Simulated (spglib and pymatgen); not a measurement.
```yaml
crystal:
  lattice:
    - [-2.83660, 2.83660, 5.60461]
    - [2.83660, -2.83660, 5.60461]
    - [2.83660, 2.83660, -5.60461]
  atoms:
    - { symbol: Zn, position: [0.00000, 0.00000, 0.00000] }
    - { symbol: Zn, position: [0.75000, 0.25000, 0.50000] }
    - { symbol: Ge, position: [0.50000, 0.50000, 0.00000] }
    - { symbol: Ge, position: [0.25000, 0.75000, 0.50000] }
    - { symbol: As, position: [0.62377, 0.62500, 0.49877] }
    - { symbol: As, position: [0.37500, 0.87377, 0.99877] }
    - { symbol: As, position: [0.12623, 0.12500, 0.50123] }
    - { symbol: As, position: [0.87500, 0.37623, 0.00123] }
```

### Question
Compute the reciprocal basis b1, b2, b3 (a_i·b_j = 2π δ_ij).

### Answer
rows in 1/Å:
```
0.0000  1.1075  0.5605
1.1075  0.0000  0.5605
1.1075  1.1075  0.0000
```

Zone volume 1.375 Å⁻³.

### Question
Reduce the Γ-centred 11×11×11 Monkhorst–Pack mesh by symmetry and time reversal: how many points are left?

### Answer
126 of 1331.

### Question
Give a standard band path and its points in this reciprocal basis.

### Answer
One answer among several that fit: the path of Hinuma et al. (seekpath, lattice type tI2): Γ–X, X–P, P–N, N–Γ, Γ–M, M–S, S_0–Γ, X–R, G–M.

```csv
point,k1,k2,k3
Γ,0.0000,0.0000,0.0000
X,0.0000,0.0000,0.5000
P,0.2500,0.2500,0.2500
N,0.0000,0.5000,0.0000
M,0.5000,0.5000,-0.5000
S,0.3140,0.6860,-0.3140
S_0,-0.3140,0.3140,0.3140
R,-0.1281,0.1281,0.5000
G,0.5000,0.5000,-0.1281
```

Coordinates from mp-4008 of the Materials Project (computed, not measured). Analysis: spglib and pymatgen, 0.01 Å.
